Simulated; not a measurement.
**Whose spectrum is this?**

Method: PBE, independent particles, with spin-orbit coupling, line width 0.1 eV (Gaussian); metals get a typed carrier damping. The response is along the first axis of the cell.

E (eV), absorbance (%) and a bar:
```
     0.00       0.00 
     0.25       0.00 
     0.50       0.44 
     0.75       8.80 ########
     1.00      20.72 ###################
     1.25      23.89 #####################
     1.50      33.25 ##############################
     1.75      33.45 ##############################
     2.00      31.04 ############################
     2.25      26.15 #######################
     2.50      25.52 #######################
     2.75      21.55 ###################
     3.00      18.68 #################
     3.25      14.29 #############
     3.50      12.29 ###########
     3.75      12.01 ###########
     4.00       7.42 #######
     4.25       7.03 ######
     4.50       8.95 ########
     4.75       9.22 ########
     5.00       8.28 #######
     5.25       8.17 #######
     5.50       8.49 ########
     5.75       9.92 #########
     6.00       9.70 #########
     6.25       9.60 #########
     6.50      10.21 #########
     6.75      13.38 ############
     7.00      14.05 #############
     7.25      14.01 #############
     7.50      14.87 #############
     7.75      14.80 #############
     8.00      13.84 ############
```

Q: To which candidate does it belong?
A. TaTeP sheet (P4/nmm)
B. AsN sheet (P2/m)
C. Te2As2S sheet (P3m1)
D. HfS2 sheet (P-3m1)

A: C. Te2As2S sheet (P3m1): least direct gap 0.66 eV, static polarisability 38.52 Å, strongest peak along the first axis at 1.61 eV. The others: HfS2 sheet (P-3m1), least direct gap 1.98 eV, static polarisability 4.49 Å, strongest peak along the first axis at 2.61 eV; AsN sheet (P2/m), least direct gap 1.46 eV, static polarisability 4.55 Å, strongest peak along the first axis at 9.02 eV; TaTeP sheet (P4/nmm), a metal, with a Drude term, main peak of the conductivity above 1 eV at 5.09 eV.

Note: cells built here by substitution need not match a known phase.

Wall times in the study that this comes from, which may hold more runs than are used here (cutoff 420 eV), on shared hosts:

| run | level | formula | atoms | k-mesh | dense mesh | hardware | wall time |
| --- | --- | --- | --- | --- | --- | --- | --- |
| cell relaxation | PBE | Te2As2S | 5 | 8×8×1 | – | 4 threads of AMD EPYC 9R45 (Zen 5) | 8.6 s |
| SCF and bands | PBE | Te2As2S | 5 | 8×8×1 | – | 4 threads of AMD EPYC 9R45 (Zen 5) | 6.2 s |
| SCF and optical response | PBE, spin-orbit | Te2As2S | 5 | 8×8×1 | 12×12×1 | 4 threads of AMD EPYC 9R45 (Zen 5) | 6.8 min |
| cell relaxation | PBE | HfS2 | 3 | 9×9×1 | – | 4 threads of Arm Neoverse V2 | 10 s |
| SCF and bands | PBE | HfS2 | 3 | 8×8×1 | – | 4 threads of Arm Neoverse V2 | 2.5 s |
| SCF and optical response | PBE, spin-orbit | HfS2 | 3 | 8×8×1 | 15×15×1 | 4 threads of Arm Neoverse V2 | 2.6 min |
| cell relaxation | PBE | AsN | 4 | 7×9×1 | – | 4 threads of Intel Xeon Platinum 8488C (Sapphire Rapids) | 49 s |
| SCF and bands | PBE | AsN | 4 | 7×9×1 | – | 4 threads of Intel Xeon Platinum 8488C (Sapphire Rapids) | 5.4 s |
| SCF and optical response | PBE, spin-orbit | AsN | 4 | 7×9×1 | 12×16×1 | 4 threads of Intel Xeon Platinum 8488C (Sapphire Rapids) | 7.6 min |
| cell relaxation | PBE | TaTeP | 6 | 7×7×1 | – | 4 threads of Arm Neoverse V1 | 45 s |
| SCF and bands | PBE | TaTeP | 6 | 8×8×1 | – | 4 threads of Arm Neoverse V1 | 9.1 s |
| SCF and optical response | PBE, spin-orbit | TaTeP | 6 | 10×10×1 | 14×14×1 | 4 threads of Arm Neoverse V1 | 20 min |

[Logs are printed without paths, hosts, clocks, repeated set-up lines and the standing remarks that a program may print on its own settings, such as how far it seeks lower states.]
